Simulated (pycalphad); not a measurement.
**Effect of Li content in Mg-Li-Al**

All values are pycalphad results on the COST 507 light-alloy database (1999) (1 atm), not direct measurements. The data set is of 1999 and partly superseded. Phase fractions are per mole of atoms.

| alloy | liquidus (°C) | first solid | solidus (°C) | phases at 297 °C |
|---|---|---|---|---|
| Mg-3.2Li-1.17Al (at.%) | … | HCP_A3 | … | HCP_A3 1.00 |
| Mg-4.8Li-1.17Al (at.%) | 633 | HCP_A3 | 613 | HCP_A3 1.00 |
| Mg-6.4Li-1.17Al (at.%) | 630 | HCP_A3 | 607 | HCP_A3 1.00 |
| Mg-19.2Li-1.17Al (at.%) | 597 | HCP_A3 | 554 | HCP_A3 0.90, BCC_A2 0.08, ALLI 0.01 |
| Mg-25.6Li-1.17Al (at.%) | 585 | BCC_A2 | 554 | BCC_A2 0.66, HCP_A3 0.33, ALLI 0.01 |

Q: Complete the blanks.

A: 
- Mg-3.2Li-1.17Al (at.%), liquidus (°C): 636
- Mg-3.2Li-1.17Al (at.%), solidus (°C): 618

Database names, with the compositions (at.%) that they take in these runs: ALLI: Li 50 Al 42-49 Mg 1-7. BCC_A2 is bcc; HCP_A3 is hcp.
